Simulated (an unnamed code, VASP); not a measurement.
# Cross-check of Si4Ni3Pt (random alloy of the MnP-type NiSi-PtSi line, x = 0.25) between VASP and the unnamed code

One calculation is typed for both programs; each brings its own data sets. How far apart do they land? Of the first pair: The structure shown is the start of the unnamed-code relaxation below; VASP solves that cell, so the two are compared at the walk's first step.

Program: the unnamed code. Level of theory: plane waves, with VASP 6.6.1 beside it; PBE. Results are calculated unless marked as measured.

**1. The structure**

The cell holds 64 atoms: 24 Ni, 32 Si and 8 Pt. Cell: a = 10.615 Å, b = 6.840 Å, c = 11.445 Å, α = 90.0°, β = 90.0°, γ = 90.0°. It derives from SiNi (MnP-type NiSi-PtSi), repeated 2×2×2. MnP-type NiSi-PtSi: 64 atoms, 8 of 32 Ni sites given to Pt at random, cell and internal coordinates interpolated linearly between the end members (Vegard's rule); (so at first; earlier steps may have moved the atoms), displaced by a Gaussian of 0.02 A. Lattice constants are starting values near those of PBE.

**2. The unnamed code: relaxation, PBE**

The unnamed code runs on its default PAW (the set named soft_2) files.

The two programs are compared at the cell with which this relaxation starts, whose forces are those of its first step.

File input.yaml:

```yaml
crystal:
  lattice:
    - [10.615, 0.0, 0.0]
    - [0.0, 6.84, 0.0]
    - [0.0, 0.0, 11.445]
  atoms:
    - { symbol: Ni, position: [0.00696, 0.12321, 0.09283] }
    - { symbol: Ni, position: [0.24408, 0.37753, 0.33973] }
    - { symbol: Ni, position: [0.49939, 0.37277, 0.40681] }
    - { symbol: Ni, position: [0.25343, 0.12928, 0.15265] }
    - { symbol: Si, position: [0.08889, 0.12388, 0.29528] }
    - { symbol: Si, position: [0.15843, 0.3745, 0.04177] }
    - { symbol: Si, position: [0.41058, 0.3767, 0.20478] }
    - { symbol: Si, position: [0.34166, 0.12764, 0.45758] }
    - { symbol: Pt, position: [0.0056, 0.123, 0.59354] }
    - { symbol: Ni, position: [0.24434, 0.37422, 0.84468] }
    - { symbol: Ni, position: [0.4948, 0.37384, 0.90505] }
    - { symbol: Ni, position: [0.25231, 0.12304, 0.65623] }
    - { symbol: Si, position: [0.08739, 0.12569, 0.7962] }
    - { symbol: Si, position: [0.1619, 0.37444, 0.54175] }
    - { symbol: Si, position: [0.40909, 0.37995, 0.70679] }
    - { symbol: Si, position: [0.3383, 0.12556, 0.96037] }
    - { symbol: Ni, position: [0.00413, 0.6268, 0.09427] }
    - { symbol: Pt, position: [0.24544, 0.87166, 0.34314] }
    - { symbol: Ni, position: [0.49571, 0.87672, 0.40772] }
    - { symbol: Ni, position: [0.25565, 0.62584, 0.1578] }
    - { symbol: Si, position: [0.08808, 0.62866, 0.2942] }
    - { symbol: Si, position: [0.15994, 0.87643, 0.04317] }
    - { symbol: Si, position: [0.41263, 0.87944, 0.21052] }
    - { symbol: Si, position: [0.33687, 0.62078, 0.45582] }
    - { symbol: Pt, position: [0.0042, 0.62756, 0.5943] }
    - { symbol: Pt, position: [0.24229, 0.8741, 0.8452] }
    - { symbol: Ni, position: [0.49653, 0.87723, 0.90586] }
    - { symbol: Pt, position: [0.25352, 0.62555, 0.65697] }
    - { symbol: Si, position: [0.08987, 0.62535, 0.79213] }
    - { symbol: Si, position: [0.16121, 0.87536, 0.54527] }
    - { symbol: Si, position: [0.41276, 0.87554, 0.70604] }
    - { symbol: Si, position: [0.3383, 0.62624, 0.95684] }
    - { symbol: Ni, position: [0.50325, 0.12513, 0.09267] }
    - { symbol: Ni, position: [0.74742, 0.37369, 0.34589] }
    - { symbol: Ni, position: [0.99686, 0.37674, 0.40434] }
    - { symbol: Ni, position: [0.75422, 0.12717, 0.15458] }
    - { symbol: Si, position: [0.589, 0.1251, 0.2909] }
    - { symbol: Si, position: [0.66109, 0.37747, 0.0418] }
    - { symbol: Si, position: [0.91116, 0.37116, 0.20663] }
    - { symbol: Si, position: [0.83646, 0.12828, 0.45741] }
    - { symbol: Ni, position: [0.50385, 0.12273, 0.59598] }
    - { symbol: Ni, position: [0.74981, 0.36957, 0.84591] }
    - { symbol: Ni, position: [0.99917, 0.37599, 0.90415] }
    - { symbol: Ni, position: [0.75553, 0.12447, 0.65519] }
    - { symbol: Si, position: [0.58718, 0.12661, 0.79469] }
    - { symbol: Si, position: [0.65933, 0.37652, 0.5413] }
    - { symbol: Si, position: [0.91201, 0.37514, 0.70637] }
    - { symbol: Si, position: [0.83931, 0.12754, 0.95801] }
    - { symbol: Ni, position: [0.5049, 0.6254, 0.09389] }
    - { symbol: Ni, position: [0.74727, 0.87568, 0.34494] }
    - { symbol: Pt, position: [0.99552, 0.86788, 0.40807] }
    - { symbol: Ni, position: [0.75802, 0.62629, 0.15607] }
    - { symbol: Si, position: [0.58924, 0.62465, 0.29333] }
    - { symbol: Si, position: [0.65839, 0.87349, 0.04156] }
    - { symbol: Si, position: [0.91097, 0.87413, 0.20757] }
    - { symbol: Si, position: [0.83917, 0.62788, 0.45707] }
    - { symbol: Pt, position: [0.50803, 0.61946, 0.59262] }
    - { symbol: Pt, position: [0.7478, 0.88239, 0.84332] }
    - { symbol: Ni, position: [0.99618, 0.87434, 0.90858] }
    - { symbol: Ni, position: [0.75336, 0.62699, 0.65569] }
    - { symbol: Si, position: [0.5871, 0.62592, 0.79418] }
    - { symbol: Si, position: [0.66294, 0.87468, 0.54222] }
    - { symbol: Si, position: [0.91156, 0.8757, 0.70719] }
    - { symbol: Si, position: [0.83936, 0.62839, 0.95735] }
kpoints:
  mp_grid: { grid: [2, 3, 2] }
hamiltonian:
  xc: pbe
scf:
  occupations: { method: fermi_dirac, width: 0.1 }
output:
  forces: true
relax:
  f_tol: 0.04
  max_steps: 150
  cell: {}
```

Command:

```bash
$ dft run input.yaml --threads 11 --pin off --max-ram 102400MiB --backend cuda --events-out ev --progress --plain --runs-dir out
```

Numbers of over 12 decimals in the logs are rounded to 6 here.

Output:

```text
Engine: dft, x86_64-unknown-linux-gnu
Pseudopotentials: kind: paw
Pseudopotential: Ni, paw, valence charge 18, recommended cutoff 420 eV (normal), Ni.paw
Pseudopotential: Si, paw, valence charge 4, recommended cutoff 420 eV (normal), Si.paw
Pseudopotential: Pt, paw, valence charge 18, recommended cutoff 420 eV (normal), Pt.paw
Functional definition: PBE
  parameter kappa = 0.804
  parameter beta = 0.066725
  exchange = pbe_x(kappa = kappa, mu = beta*pi^2/3)
  correlation = pbe_c(beta = beta)
device memory: the entry about to start is reckoned to put 27.1 GiB on a device that reports 78.6 GiB free
GPU FFT provider: cuFFT
GPU libraries: cuBLAS 13.8.2, cuFFT 12.4.0, cuSOLVER 12.3.4
Crystal: 64 atoms, lattice volume = 830.983 Å³
Basis set: ecut = 420 eV, 16251 PW (Γ), exchange–correlation on 144×96×160 points (8 copies of the dense FFT grid, shifted against one another)
Bands: 423, of which v1, the nominal top of the filled ones, is band 352 counted from 1 (351 counted from 0)
Symmetry: 1 space group operations
Space group: P1 (ITA 1), of the structure as read, at distance tolerance 9.4e-5 Å
k-points: 8 of 12 (time reversal used)
Non-local potential: Ni, projectors of the file, l = 0: 3, l = 1: 2, l = 2: 3, l = 3: 1
Non-local potential: Si, projectors of the file, l = 0: 2, l = 1: 2, l = 2: 2
Non-local potential: Pt, projectors of the file, l = 0: 3, l = 1: 2, l = 2: 2, l = 3: 1
PAW form: soft (Blöchl's): semilocal exchange-correlation on the pseudo side does not see the compensation charge
PAW one-centre angular grid: Ni, 590 points (default); XC on 64 Gauss nodes
PAW one-centre angular grid: Si, 110 points (default); XC on 64 Gauss nodes
PAW one-centre angular grid: Pt, 590 points (default); XC on 64 Gauss nodes
Initial density: superposition of atomic densities (neutral atoms: chi_scale 0, normalization atom), corrected by the library's trained network
Initial wavefunctions: pseudopotential atomic-orbital guess
GPU buffer pool allocated for 276480 grid points (all kernels)
GPU transforms: local potential and band sums: pruned to the plane-wave sphere, on 72×45×80
Functional: x = pbe(κ = 0.804, μ = 0.219515), c = pbe(β = 0.066725)
SCF iter   1: F=—  HF=-260715.064410 eV  |F-HF|=—  |Δ(HF+E_count)|=         —  Δρ=5.22e-3  dr2=2.99e-1  ethr=1.77e-3  ⟨swp⟩=5.6  Hψ=12667  notcnv=0  defer=76
preconditioner: auto → Kerker (q_TF=auto, 2.654 Å⁻¹)  [metal: Δε(μ)=0.037 eV  Ē_g=7.228 eV  σ=0.100 eV  W_gap=0.09  n_scr=264 (ndim 8)  ℏωp=27.3 eV  f_vac=0.000  D(μ)=14.78/eV (n_scr^D=74)]
SCF iter   2: F=—  HF=-260715.055450 eV  |F-HF|=—  |Δ(HF+E_count)|=   8.96e-3  Δρ=2.41e-3  dr2=1.08e-1  ethr=4.24e-5  ⟨swp⟩=2.0  Hψ=4912  notcnv=0  defer=124
SCF iter   3: F=—  HF=-260715.056365 eV  |F-HF|=—  |Δ(HF+E_count)|=   9.15e-4  Δρ=1.05e-3  dr2=2.93e-2  ethr=1.53e-5  ⟨swp⟩=1.0  Hψ=3129  notcnv=0  defer=124
SCF iter   4: F=—  HF=-260715.059280 eV  |F-HF|=—  |Δ(HF+E_count)|=   2.92e-3  Δρ=2.68e-4  dr2=5.26e-3  ethr=4.16e-6  ⟨swp⟩=1.0  Hψ=3129  notcnv=0  defer=124
SCF iter   5: F=—  HF=-260715.062976 eV  |F-HF|=—  |Δ(HF+E_count)|=   3.70e-3  Δρ=1.27e-4  dr2=4.67e-4  ethr=7.47e-7  ⟨swp⟩=1.4  Hψ=3132  notcnv=0  defer=124
SCF iter   6: F=—  HF=-260715.049730 eV  |F-HF|=—  |Δ(HF+E_count)|=   1.32e-2  Δρ=8.31e-5  dr2=8.91e-5  ethr=6.64e-8  ⟨swp⟩=2.5  Hψ=5740  notcnv=0  defer=124
SCF iter   7: F=—  HF=-260715.056248 eV  |F-HF|=—  |Δ(HF+E_count)|=   6.52e-3  Δρ=4.50e-5  dr2=1.26e-5  ethr=1.27e-8  ⟨swp⟩=2.1  Hψ=5325  notcnv=0  defer=124
SCF iter   8: F=—  HF=-260715.056246 eV  |F-HF|=—  |Δ(HF+E_count)|=   1.61e-6  Δρ=5.54e-6  dr2=4.54e-7  ethr=1.79e-9  ⟨swp⟩=2.0  Hψ=5745  notcnv=0  defer=124
SCF iter   9: F=—  HF=-260715.056246 eV  |F-HF|=—  |Δ(HF+E_count)|=   2.04e-8  Δρ=3.58e-6  dr2=1.35e-7  ethr=1.42e-11  ⟨swp⟩=4.0  Hψ=9230  notcnv=0
SCF iter  10: F=-260715.056246 eV  HF=-260715.056246 eV  |F-HF|=6.98e-9  |Δ(HF+E_count)|=   8.32e-9  Δρ=9.11e-7  dr2=7.42e-9  ethr=1.42e-11  ⟨swp⟩=3.0  Hψ=9063  notcnv=0
SCF 1 converged in 10 iterations: F = -260715.056246 eV  dr2 = 7.42e-9
  greatest PAW one-centre occupation: 1.001 electrons in one spin orbital (limit 2), on the Ni atom at site 59 (counted from 0), in its partial waves of l = 1
relax step   1: F+E_penalty+E_count = -260715.05624644 eV  Δ(F+E_penalty+E_count) = +0.000e0 eV  max|allowed force component| = 2.187e0 eV/Å  Δτ_max = 0.0000 Å  P = +3.173 GPa  Ω = 830.983 Å³  (10 SCF iters, dr2 threshold 1.00e-7 eV, accepted)
device memory: the entry about to start is reckoned to put 26.3 GiB (of the 27.1 GiB reckoned in all, the device holds 0.8 GiB already) on a device that reports 77.7 GiB free
GPU FFT provider: cuFFT
GPU libraries: cuBLAS 13.8.2, cuFFT 12.4.0, cuSOLVER 12.3.4
Crystal: 64 atoms, lattice volume = 843.693 Å³
[...]
--- Relaxed structure (4 steps of the walk, 4 accepted, 1 SCFs on fresh bases) ---
  F+E_penalty+E_count = -260718.18088593 eV   max|allowed force component| = 2.593e-2 eV/Å   (the final SCF, on the basis selected at the relaxed cell)
  cell:  # Å, volume = 834.8415 Å³
    - [10.648769, 0.00401076, -0.0051158]
    - [0.00258442, 6.803070, 0.00047312]
    - [-0.00551581, 0.000791645, 11.523910]
  atoms:
    - { symbol: Ni, position: [0.00279979, 0.130599, 0.093012] }
    - { symbol: Ni, position: [0.248445, 0.369164, 0.339127] }
    - { symbol: Ni, position: [0.500698, 0.370763, 0.401689] }
    - { symbol: Ni, position: [0.254545, 0.132544, 0.153929] }
    - { symbol: Si, position: [0.086856, 0.139620, 0.279990] }
    - { symbol: Si, position: [0.161796, 0.375801, 0.039776] }
    - { symbol: Si, position: [0.413236, 0.374650, 0.209803] }
    - { symbol: Si, position: [0.347077, 0.135697, 0.462718] }
    - { symbol: Pt, position: [-0.000651295, 0.134089, 0.596147] }
    - { symbol: Ni, position: [0.247302, 0.370781, 0.848710] }
    - { symbol: Ni, position: [0.498118, 0.373280, 0.908196] }
    - { symbol: Ni, position: [0.255901, 0.132972, 0.655618] }
    - { symbol: Si, position: [0.089829, 0.132451, 0.797623] }
    - { symbol: Si, position: [0.164672, 0.365661, 0.526032] }
    - { symbol: Si, position: [0.411888, 0.362815, 0.718165] }
    - { symbol: Si, position: [0.343538, 0.137378, 0.968220] }
    - { symbol: Ni, position: [0.00355011, 0.620359, 0.093119] }
    - { symbol: Pt, position: [0.255677, 0.880871, 0.340108] }
    - { symbol: Ni, position: [0.502743, 0.880511, 0.400742] }
    - { symbol: Ni, position: [0.255041, 0.619961, 0.153567] }
    - { symbol: Si, position: [0.089755, 0.608967, 0.281148] }
    - { symbol: Si, position: [0.155290, 0.876424, 0.052427] }
    - { symbol: Si, position: [0.419156, 0.876746, 0.199382] }
    - { symbol: Si, position: [0.345285, 0.612409, 0.446555] }
    - { symbol: Pt, position: [-0.00572666, 0.614301, 0.594924] }
    - { symbol: Pt, position: [0.250325, 0.880697, 0.851037] }
    - { symbol: Ni, position: [0.498797, 0.877037, 0.910309] }
    - { symbol: Pt, position: [0.249643, 0.615371, 0.654947] }
    - { symbol: Si, position: [0.085817, 0.619580, 0.802592] }
    - { symbol: Si, position: [0.165951, 0.885357, 0.541449] }
    - { symbol: Si, position: [0.417448, 0.891282, 0.712248] }
    - { symbol: Si, position: [0.343878, 0.614389, 0.964918] }
    - { symbol: Ni, position: [0.506997, 0.131842, 0.095220] }
    - { symbol: Ni, position: [0.744901, 0.375793, 0.341360] }
    - { symbol: Ni, position: [0.994112, 0.375163, 0.399092] }
    - { symbol: Ni, position: [0.753214, 0.128229, 0.155911] }
    - { symbol: Si, position: [0.591611, 0.126696, 0.287870] }
    - { symbol: Si, position: [0.660838, 0.375480, 0.042363] }
    - { symbol: Si, position: [0.907533, 0.376126, 0.208572] }
    - { symbol: Si, position: [0.831442, 0.128114, 0.453090] }
    - { symbol: Ni, position: [0.506948, 0.129057, 0.594275] }
    - { symbol: Ni, position: [0.741369, 0.374567, 0.849233] }
    - { symbol: Ni, position: [0.995225, 0.373611, 0.909715] }
    - { symbol: Ni, position: [0.748181, 0.125966, 0.653775] }
    - { symbol: Si, position: [0.587973, 0.129606, 0.790010] }
    - { symbol: Si, position: [0.663238, 0.370472, 0.536595] }
    - { symbol: Si, position: [0.899306, 0.374576, 0.721644] }
    - { symbol: Si, position: [0.839546, 0.136946, 0.966344] }
    - { symbol: Ni, position: [0.505317, 0.619243, 0.095660] }
    - { symbol: Ni, position: [0.743889, 0.874735, 0.338881] }
    - { symbol: Pt, position: [0.996201, 0.873243, 0.396191] }
    - { symbol: Ni, position: [0.752183, 0.622797, 0.155916] }
    - { symbol: Si, position: [0.590327, 0.624396, 0.288854] }
    - { symbol: Si, position: [0.654996, 0.875608, 0.052039] }
    - { symbol: Si, position: [0.904209, 0.874864, 0.196061] }
    - { symbol: Si, position: [0.828432, 0.622493, 0.454564] }
    - { symbol: Pt, position: [0.504839, 0.625047, 0.594125] }
    - { symbol: Pt, position: [0.747391, 0.875953, 0.849917] }
    - { symbol: Ni, position: [0.998017, 0.877624, 0.910456] }
    - { symbol: Ni, position: [0.748779, 0.624414, 0.655545] }
    - { symbol: Si, position: [0.588869, 0.620766, 0.798206] }
    - { symbol: Si, position: [0.663152, 0.880796, 0.534509] }
    - { symbol: Si, position: [0.912152, 0.874696, 0.714186] }
    - { symbol: Si, position: [0.839878, 0.613644, 0.966354] }
```

Run time: 8.7 s. Hardware: 1 × NVIDIA H100 80GB HBM3 with 11 threads of AMD EPYC 7R13 (Zen 3), shared host; peak memory 1.4 GiB.

[end of part 1 of 2]

[Lines on the potential files, build, host, timing and source positions are cut from VASP's logs without a mark.]

[Logs are printed without paths, hosts, clocks, repeated set-up lines and the standing remarks that a program may print on its own settings, such as how far it seeks lower states.]

[Hosts, paths, dates, database ids (printed as entryN), source tags and the programs' standing remarks are cut or masked in the printed files.]

[VASP runs that did not converge can be left out without a line of their own.]
